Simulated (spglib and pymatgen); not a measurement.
Nd$_{4}$(SiS$_{4}$)$_{3}$ structure problem

```cif
data_Nd24S72Si18
_chemical_formula_sum 'Nd24 Si18 S72'
_space_group_name_H-M_alt 'R3c :H'
_space_group_IT_number 161
_space_group_name_Hall 'R 3 -2"c'
_cell_length_a 19.20415
_cell_length_b 19.20415
_cell_length_c 7.95492
_cell_angle_alpha 90.000
_cell_angle_beta 90.000
_cell_angle_gamma 120.000
loop_
_atom_site_label
_atom_site_type_symbol
_atom_site_symmetry_multiplicity
_atom_site_Wyckoff_symbol
_atom_site_fract_x
_atom_site_fract_y
_atom_site_fract_z
_atom_site_occupancy
Nd1 Nd 6 a 0.00000 0.00000 0.49662 1
Nd2 Nd 18 b 0.43437 0.10479 0.03754 1
Si1 Si 18 b 0.19951 0.01380 0.15355 1
S1 S 18 b 0.22753 0.38075 0.16500 1
S2 S 18 b 0.12557 0.06086 0.24598 1
S3 S 18 b 0.08360 0.20164 0.00375 1
S4 S 18 b 0.06567 0.39880 0.01297 1
```

### Question
Compute the powder pattern for neutron radiation (λ = 1.5401 Å).

### Answer
Simulated powder pattern, neutron, λ = 1.5401 Å (kinematic, ideal powder, no thermal factors, coherent scattering alone; the 30 strongest lines at most, above 1 %, up to 2θ = 90°):

```csv
2θ (°),I/Imax (%),hkl
24.50,100,(4 1 -5 0)
25.87,23,(3 2 -5 1)
26.49,41,(1 2 -3 2)
31.08,24,(0 4 -4 2)
32.48,77,(2 3 -5 2)
35.07,37,(1 1 -2 3)
35.13,53,(5 0 -5 2)
36.39,37,(4 2 -6 2)
37.17,45,(1 6 -7 1)
37.42,54,(4 4 -8 0)
39.97,25,(3 4 -7 2)
42.21,33,(6 1 -7 2)
44.31,21,(3 3 -6 3)
45.41,32,(2 6 -8 2)
45.90,19,(1 0 -1 4)
48.39,32,(5 2 -7 3)+(2 5 -7 3)
49.25,23,(9 0 -9 0)
50.02,19,(7 3 -10 1)
55.86,42,(6 3 -9 3)+(3 6 -9 3)
63.46,30,(8 5 -13 0)
63.99,30,(5 4 -9 4)
69.18,27,(1 10 -11 3)+(10 1 -11 3)
69.69,20,(6 1 -7 5)
75.89,27,(12 2 -14 1)
76.39,32,(4 1 -5 6)+(1 4 -5 6)
78.40,27,(7 7 -14 3)+(11 2 -13 3)
78.44,24,(7 8 -15 2)+(0 13 -13 2)
81.90,19,(10 6 -16 1)
82.54,26,(4 9 -13 4)+(11 1 -12 4)
83.14,18,(4 4 -8 6)
```

Coordinates from mp-1202775 of the Materials Project (computed, not measured). Analysis: spglib and pymatgen, 0.01 Å.
